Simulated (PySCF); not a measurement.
Gas-phase reaction: 2 AlH3 = Al2H6

Computed with PySCF and rigid-rotor harmonic-oscillator thermochemistry at 1 bar. † marks an energy on the PBE0/def2-TZVP geometry and frequencies; other levels use their own. MP2 freezes the core. 6-31G* has spherical d functions here. All species are closed-shell singlets. B3LYP is the form with VWN-RPA correlation. AlH3, Al2H6: computed as isolated molecules; such fragments, hydroxides, amides, oligomers or adducts are transient or little studied in the gas. MP2 isn't extrapolated to the basis-set limit; its ΔH°(298 K) is -138.4 kJ in def2-SVP and -143.0 kJ in def2-TZVPP. The harmonic model lacks anharmonicity and excited electronic states, which grow with temperature; levels with a mode under 35 cm⁻¹ are left out.

```tsv
level	ΔE electronic, kJ	ΔH°(298 K), kJ	ΔS°(298 K), J/K	ΔG°(1800 K), kJ
B3LYP/6-31G*	-135	-123	-140	115
HF/6-31G*	-111	-98	-141	144
HF/def2-TZVP†	-119	-107	-139	131
MP2/def2-TZVPP†	-155	-143	-139	94
PBE0/def2-QZVP†	-163	-151	-139	87
PBE0/def2-TZVP	-162	-150	-139	87
ωB97M-V/def2-TZVP†	-154	-142	-139	96
```
ΔH° is lowest at PBE0/def2-QZVP† and highest at HF/6-31G*. No reference value is set beside these.
